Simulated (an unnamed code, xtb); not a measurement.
Zero-point energy: GFN2-xTB against B3LYP (VWN5) for 7 period-4 main-group species (kcal/mol; each level at its own relaxed geometries; xtb for GFN2-xTB; the unnamed code for the rest; where no basis is named, def2-TZVP; DFT functionals carry a dispersion term only where D3 is named).

```csv
species,quantity,GFN2-xTB,PBE,B3LYP (VWN5),GFN2-xTB − B3LYP (VWN5)
"[Br3Si]+, singlet",harmonic zero-point energy,2.54,2.61,2.65,-0.11
"Ge2H10Si2 (SMILES [SiH3][GeH]([SiH3])[GeH3]), singlet",harmonic zero-point energy,47.60,49.17,50.76,-3.16
"GaF(OH)2, singlet",harmonic zero-point energy,15.86,17.73,18.18,-2.32
"GeH3(iBu) (SMILES CC(C)[CH2][GeH3]), singlet",harmonic zero-point energy,89.27,88.12,90.48,-1.21
"AlBr3, singlet",harmonic zero-point energy,2.36,2.20,2.24,+0.12
"C2H8GaN (SMILES C[NH][GaH][CH3]), singlet",harmonic zero-point energy,57.08,58.77,60.25,-3.17
"[Ga(Me)2(NH3)]+, singlet",harmonic zero-point energy,64.62,67.48,69.09,-4.47
```

Over these rows GFN2-xTB lies above B3LYP (VWN5) in 1 and below it in 6. Mean signed difference -2.05 kcal/mol (median -2.32), mean absolute 2.08 kcal/mol. Range: -4.47 ([Ga(Me)2(NH3)]+, singlet) to +0.12 (AlBr3, singlet); the mean absolute value is 5.0 % of the mean B3LYP (VWN5) value.

B3LYP (VWN5) is itself an approximate functional, so these are differences between two approximations. How the rows were picked: each rests on the lowest structure that B3LYP (VWN5) found for a species, here main-group singlets alone, and only if it has the bonds drawn (isomer and cluster sets apart). 22 such values of this class stand on points that pass the checks (modes over 15 cm⁻¹, clear bonding, no singlet with degenerate open orbitals and, where defined, T1 under 0.022 for singlets or 0.03 for open shells and <S²> within 0.1 of the pure value); species with a large T1 in CCSD(T) are not taken. For 18 of them GFN2-xTB reaches like points (same bonds, angles within 12°, torsions within 30°, angle sums at three-coordinate atoms within 8°) that pass too; the other 4 are left out, so the spread may be understated. These 7, one a species, are a random draw from those not tabulated elsewhere. Differences are taken before rounding.
